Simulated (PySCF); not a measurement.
Gas-phase reaction: BF(OH)2 + BF2OH = HBO2 + BF3.H2O

Method: PySCF energies (xtb for GFN2) plus ideal-gas RRHO corrections (1 bar). † marks an energy on the PBE0/def2-TZVP geometry and frequencies; other levels use their own. CCSD(T) freezes the core. 6-31G* has spherical d functions here. All species are closed-shell singlets. B3LYP is the form with VWN-RPA correlation. Adducts (BF3.H2O) have no counterpoise correction, and HF, PBE, BLYP, B3LYP and PBE0 lack dispersion. BF(OH)2, BF2OH, BF3.H2O: computed as isolated molecules; such fragments, hydroxides, amides, oligomers or adducts are transient or little studied in the gas. CCSD(T) isn't extrapolated to the basis-set limit; its ΔH°(298 K) is 176.8 kJ in def2-SVP and 188.1 kJ in def2-TZVPP. The harmonic model lacks anharmonicity and excited electronic states, which grow with temperature; levels with a mode under 35 cm⁻¹ are left out. Internal rotation in BF(OH)2, BF2OH, BF3.H2O is treated as a harmonic vibration of one conformer, which makes the entropy rough.

ΔH° and ΔS° at 298 K: B3LYP/6-31G* 183 kJ, 14 J/K; BLYP/def2-TZVP† 175 kJ, 15 J/K; CCSD(T)/def2-TZVPP† 188 kJ, 15 J/K; GFN2-xTB 109 kJ, 15 J/K; HF/def2-TZVP† 220 kJ, 15 J/K.

**Question.** With the heat capacities included, give log10 K (1 bar) at 500, 800, 1200, 1400, 2000 K from B3LYP/6-31G*, BLYP/def2-TZVP†, CCSD(T)/def2-TZVPP†, GFN2-xTB, HF/def2-TZVP†.

**Answer.** 
| T (K) | B3LYP/6-31G* | BLYP/def2-TZVP† | CCSD(T)/def2-TZVPP† | GFN2-xTB | HF/def2-TZVP† |
|---|---|---|---|---|---|
| 500 | -18.4 | -17.5 | -18.8 | -10.6 | -22.1 |
| 800 | -11.1 | -10.5 | -11.3 | -6.2 | -13.4 |
| 1200 | -7.0 | -6.6 | -7.1 | -3.7 | -8.5 |
| 1400 | -5.8 | -5.5 | -5.9 | -3.0 | -7.1 |
| 2000 | -3.7 | -3.4 | -3.8 | -1.8 | -4.6 |
